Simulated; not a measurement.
Worked example: self-consistent single point of HfC (P1, 4 atoms in the cell) in the unnamed code.

Method of the run: PBE (plane waves, PAW; the unnamed code).

The change in words: lattice scaled by 0.985; basis.ecutwfc: 420 eV → 250 eV. Reference geometry:
```
HfC
1.0
   -1.50188     1.50188     5.08464
    1.50188    -1.50188     5.08464
    1.50188     1.50188    -5.08464
Hf C
2 2
Direct
  0.74913   0.75360   0.99800
  0.50310   0.99329   0.49970
  0.16394   0.16346   0.99677
  0.91583   0.42165   0.50553
```

Reference input (self-consistent single point, DFT, PBE, plane waves, default PAW files): basis.ecutwfc = 420 eV; kpoints.mp_grid.grid = 9 9 12; hamiltonian.xc = pbe; hamiltonian.pseudopotentials = {kind: paw}, with the files named one by one; scf.occupations.method = gaussian; scf.occupations.width = 0.2 eV. This run's input differs from it in these lines:

Input for the unnamed code:
```diff
@@ -2,5 +2,5 @@
   lattice:
-    - [-1.50188500, 1.50188500, 5.08464200]
-    - [1.50188500, -1.50188500, 5.08464200]
-    - [1.50188500, 1.50188500, -5.08464200]
+    - [-1.47935700, 1.47935700, 5.00837200]
+    - [1.47935700, -1.47935700, 5.00837200]
+    - [1.47935700, 1.47935700, -5.00837200]
   atoms:
@@ -11,3 +11,3 @@
 basis:
-  ecutwfc: 420.0 eV
+  ecutwfc: 250.0 eV
 kpoints:
```

The program printed (abridged):

```
SCF iter   1: F=—  HF=-31941.215580 eV  |F-HF|=—  |Δ(HF+E_count)|=         —  Δρ=2.17e-2  dr2=8.16e-2  ethr=1.77e-3  ⟨swp⟩=4.0  Hψ=52999  notcnv=0
all-band conjugate gradients solve this SCF's bands
preconditioner: auto → Kerker (q_TF=auto, 2.875 Å⁻¹)
SCF iter   2: F=—  HF=-31940.758423 eV  |F-HF|=—  |Δ(HF+E_count)|=   4.57e-1  Δρ=1.36e-2  dr2=5.81e-2  ethr=1.36e-4  ⟨swp⟩=2.0  Hψ=38443  notcnv=0  defer=451
   [... lines left out ...]
SCF iter   5: F=—  HF=-31940.720098 eV  |F-HF|=—  |Δ(HF+E_count)|=   3.59e-4  Δρ=7.48e-4  dr2=2.48e-4  ethr=3.27e-6  ⟨swp⟩=2.0  Hψ=31709  notcnv=0  defer=451
SCF iter   6: F=—  HF=-31940.720092 eV  |F-HF|=—  |Δ(HF+E_count)|=   5.64e-6  Δρ=1.53e-4  dr2=1.15e-5  ethr=4.13e-7  ⟨swp⟩=2.0  Hψ=29460  notcnv=0  defer=451
SCF iter   7: F=—  HF=-31940.720238 eV  |F-HF|=—  |Δ(HF+E_count)|=   1.46e-4  Δρ=4.37e-5  dr2=7.49e-7  ethr=1.92e-8  ⟨swp⟩=2.0  Hψ=31923  notcnv=0  defer=456
SCF iter   8: F=-31940.720238 eV  HF=-31940.720238 eV  |F-HF|=5.48e-8  |Δ(HF+E_count)|=   4.38e-8  Δρ=1.23e-5  dr2=9.48e-8  ethr=1.67e-10  ⟨swp⟩=5.8  Hψ=61408  notcnv=0
SCF 1 converged in 8 iterations: F = -31940.720238 eV  dr2 = 9.48e-8
Free energy (F): -31940.720238 eV
Internal energy: -31940.698243 eV  (E = F + TS)
E sigma→0 (E₀):  -31940.709241 eV
Entropy (-TS):   -0.021995 eV (-5.499 meV/atom)
Fermi energy:    23.180950 eV
--- Forces (eV/Å), atoms counted from 1 ---
  atom   1  Hf     0.03731963     0.06298089    -1.02272058
  atom   2  Hf     0.36605262    -0.05579179     0.48610253
  atom   3  C      0.05028005    -0.03860841     0.20890734
  atom   4  C     -0.45365654     0.03142513     0.32765034
--- Stress (GPa, compression-positive) ---
       38.262308      -0.073145      -0.468953
       -0.073145      39.907425      -0.864147
       -0.468953      -0.864147      70.905567
  P = ⅓ Tr σ = 49.6918 GPa (496.918 kbar)
  The stress holds the Pulay correction. Without it, at fixed plane waves, as pw.x and ABINIT print it: P = -9.0971 GPa
```

The run converged in 8 iterations. Against the reference run the free energy rises by 844 meV/atom, the pressure goes from 34.07 to 49.69 GPa and the largest force goes from 0.915 to 1.025 eV/Å.

The starting cell was generated: these elements placed on a structure prototype, without a prior relaxation; it need not be a known phase or ordering of this composition. Its atoms were displaced at random. For this run, on top of that: lattice scaled by 0.985. Forces in this geometry exceed 1 eV/Å. The unnamed code's pressure includes its estimate of the finite-basis (Pulay) stress. Without the estimate this run gives -9.10 GPa. The cutoff lies below the one recommended for these files.
